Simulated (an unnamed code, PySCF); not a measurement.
The pair A = CH5NSe (SMILES C[Se]N) (first 8 atoms), B = CH4 (SMILES C); geometry from B3LYP-D3(BJ)/def2-TZVP.
(charge 0, multiplicity 1):
```xyz
13

C     -1.51474    -0.57554    -0.86855
Se    -1.01596    -0.37287     1.02522
N      0.71729    -1.03898     1.04690
H     -1.48725    -1.62447    -1.15633
H     -2.53426    -0.20074    -0.96247
H     -0.85298     0.01491    -1.49883
H      0.74078    -2.01102     0.76441
H      1.32702    -0.49583     0.44819
C      0.05592    -0.03854     4.59178
H     -0.20243     0.99508     4.36350
H      0.60931    -0.07562     5.52984
H     -0.85741    -0.62517     4.68582
H      0.66438    -0.44511     3.78540
```

Frozen-core correlation. Filled d and f shells under p-block atoms count as core.

Codes used: unnamed code (Gaussian orbitals); PySCF for the dispersion terms.

The monomers are drawn apart, rigid, along the line of their centres of mass. Counterpoise-corrected interaction energies (kcal/mol):

```json
[
 {"level": "PBE/def2-TZVPPD", "R = 5.088 Å": "-0.2245", "R = 6.209 Å": "-0.0411"},
 {"level": "PBE-D3(BJ)/def2-TZVPPD", "R = 5.088 Å": "-0.5357", "R = 6.209 Å": "-0.1352"},
 {"level": "wB97M-V/def2-TZVPPD", "R = 5.088 Å": "-0.3944", "R = 6.209 Å": "-0.1125"},
 {"level": "CCSD(T)/aug-cc-pVDZ", "R = 5.088 Å": "-0.3919", "R = 6.209 Å": "-0.1097"}
]
```

### Question
R is the distance of the centres of mass. Find the local exponent m of E ∝ R⁻ᵐ between the two points.

### Answer

m = ln(E₁/E₂)/ln(R₂/R₁): PBE/def2-TZVPPD 8.5; PBE-D3(BJ)/def2-TZVPPD 6.9; wB97M-V/def2-TZVPPD 6.3; CCSD(T)/aug-cc-pVDZ 6.4. For scale, two fixed dipoles give m = 3, dipole and quadrupole 4, quadrupoles 5, and dispersion or dipole-induced dipole 6 at long range; at these distances several terms mix, and what is left of overlap and damping shifts m, so it need not match one of them.

The unnamed code is a first-principles code.
